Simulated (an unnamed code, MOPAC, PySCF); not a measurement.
Isomers of C3H6O2: 1 is C(C)C(=O)O, 2 is CCOC=O; one conformer of each (the lowest of an xTB search), B3LYP-D3(BJ)/def2-TZVP minima.
Isomer 1 (charge 0, multiplicity 1):
```
atom    x (Å)    y (Å)    z (Å)
----  -------  -------  -------
C     -1.3820   0.5490   0.1114
C     -0.2935  -0.5041  -0.0291
C      1.0924   0.0417   0.1998
O      1.3716   1.1806   0.4683
O      2.0346  -0.9240   0.0666
H     -2.3626   0.1050  -0.0631
H     -1.2377   1.3585  -0.6038
H     -1.3749   0.9883   1.1086
H     -0.4388  -1.3290   0.6739
H     -0.3030  -0.9627  -1.0218
H      2.8939  -0.5033   0.2263
```
Isomer 2 (charge 0, multiplicity 1):
```xyz
11

C     -1.336    -0.089    -0.327
C     -0.284    -0.046     0.761
O      0.946    -0.684     0.329
C      1.802     0.067    -0.370
O      1.657     1.219    -0.671
H     -2.270     0.331     0.051
H     -1.524    -1.115    -0.643
H     -1.024     0.497    -1.191
H     -0.588    -0.618     1.636
H     -0.059     0.978     1.057
H      2.680    -0.540    -0.631
```

No zero-point or thermal terms.

Rows in 6-31G* carry no dispersion term and start afresh at each structure (6-31G* with six Cartesian d functions). The state that PM3 reach isn't checked.

Run with the unnamed code with Gaussian orbitals; MOPAC for PM3 (differences of heats of formation); PySCF for 6-31G* rows, the dispersion terms. Values without a source in brackets are computed.

Problem. One of these levels gives 12.51 kcal/mol for the electronic energy of isomer 2 less that of isomer 1. Which one is it?
(A) PM3
(B) BP86/6-31G*
(C) BLYP-D3(BJ)/def2-TZVPP

Solution. C, BLYP-D3(BJ)/def2-TZVPP. The others give 13.66 (PM3), 9.44 (BP86/6-31G*)
